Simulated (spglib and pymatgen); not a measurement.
## Zr2Cu structure problem

```yaml
crystal:
  lattice:
    - [0.00000, 6.14150, 6.14150]
    - [6.14150, 0.00000, 6.14150]
    - [6.14150, 6.14150, 0.00000]
  atoms:
    - { symbol: Zr, position: [0.43529, 0.06471, 0.06471] }
    - { symbol: Zr, position: [0.81471, 0.18529, 0.81471] }
    - { symbol: Zr, position: [0.06471, 0.43529, 0.43529] }
    - { symbol: Zr, position: [0.18529, 0.81471, 0.18529] }
    - { symbol: Zr, position: [0.06471, 0.43529, 0.06471] }
    - { symbol: Zr, position: [0.81471, 0.81471, 0.18529] }
    - { symbol: Zr, position: [0.43529, 0.06471, 0.43529] }
    - { symbol: Zr, position: [0.18529, 0.18529, 0.81471] }
    - { symbol: Zr, position: [0.06471, 0.06471, 0.43529] }
    - { symbol: Zr, position: [0.18529, 0.81471, 0.81471] }
    - { symbol: Zr, position: [0.43529, 0.43529, 0.06471] }
    - { symbol: Zr, position: [0.81471, 0.18529, 0.18529] }
    - { symbol: Zr, position: [0.62500, 0.62500, 0.62500] }
    - { symbol: Zr, position: [0.12500, 0.62500, 0.62500] }
    - { symbol: Zr, position: [0.62500, 0.62500, 0.12500] }
    - { symbol: Zr, position: [0.62500, 0.12500, 0.62500] }
    - { symbol: Cu, position: [0.49893, 0.83369, 0.83369] }
    - { symbol: Cu, position: [0.41631, 0.41631, 0.75107] }
    - { symbol: Cu, position: [0.83369, 0.49893, 0.83369] }
    - { symbol: Cu, position: [0.41631, 0.41631, 0.41631] }
    - { symbol: Cu, position: [0.83369, 0.83369, 0.83369] }
    - { symbol: Cu, position: [0.41631, 0.75107, 0.41631] }
    - { symbol: Cu, position: [0.83369, 0.83369, 0.49893] }
    - { symbol: Cu, position: [0.75107, 0.41631, 0.41631] }
```

Problem. Compute the reciprocal basis b1, b2, b3 (a_i·b_j = 2π δ_ij).

Solution. rows in 1/Å:
```
-0.5115   0.5115   0.5115
 0.5115  -0.5115   0.5115
 0.5115   0.5115  -0.5115
```

Zone volume 0.5354 Å⁻³.

Problem. Reduce the Γ-centred 6×6×6 Monkhorst–Pack mesh by symmetry and time reversal: how many points are left?

Solution. 16 of 216.

Problem. Give a standard band path and its points in this reciprocal basis.

Solution. This is not unique; one that fits is the path of Hinuma et al. (seekpath, lattice type cF2): Γ–X, X–U, K–Γ, Γ–L, L–W, W–X.

```tsv
point	k1	k2	k3
Γ	0.0000	0.0000	0.0000
X	0.5000	0.0000	0.5000
U	0.6250	0.2500	0.6250
K	0.3750	0.3750	0.7500
L	0.5000	0.5000	0.5000
W	0.5000	0.2500	0.7500
```

The structure is the DFT-relaxed one (GGA, GGA+U or r2SCAN) of Materials Project entry mp-583800. Worked out with spglib and pymatgen to 0.01 Å.
